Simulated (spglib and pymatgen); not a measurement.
Space group Pnma (No. 62); a = 5.6816 Å, b = 3.3407 Å, c = 10.7232 Å, α = β = γ = 90.00°

| atom | site | symmetry | x | y | z |
|---|---|---|---|---|---|
| Er | 4c | .m. | 0.0858 | 0.2500 | 0.1374 |
| W | 4c | .m. | 0.0984 | 0.7500 | 0.3893 |
| C | 4c | .m. | 0.1590 | 0.2500 | 0.7531 |
| C | 4c | .m. | 0.2266 | 0.2500 | 0.4848 |

**Question.** List all atoms of the conventional cell.

**Answer.** 16 atoms, in fractional coordinates:

| atom | x | y | z |
|---|---|---|---|
| Er | 0.0858 | 0.2500 | 0.1374 |
| Er | 0.4142 | 0.7500 | 0.6374 |
| Er | 0.5858 | 0.2500 | 0.3626 |
| Er | 0.9142 | 0.7500 | 0.8626 |
| W | 0.0984 | 0.7500 | 0.3893 |
| W | 0.4016 | 0.2500 | 0.8893 |
| W | 0.5984 | 0.7500 | 0.1107 |
| W | 0.9016 | 0.2500 | 0.6107 |
| C | 0.1590 | 0.2500 | 0.7531 |
| C | 0.3410 | 0.7500 | 0.2531 |
| C | 0.6590 | 0.2500 | 0.7469 |
| C | 0.8410 | 0.7500 | 0.2469 |
| C | 0.2266 | 0.2500 | 0.4848 |
| C | 0.2734 | 0.7500 | 0.9848 |
| C | 0.7266 | 0.2500 | 0.0152 |
| C | 0.7734 | 0.7500 | 0.5152 |

Coordinates from mp-1188587 of the Materials Project (computed, not measured). Worked out with spglib and pymatgen to 0.01 Å.
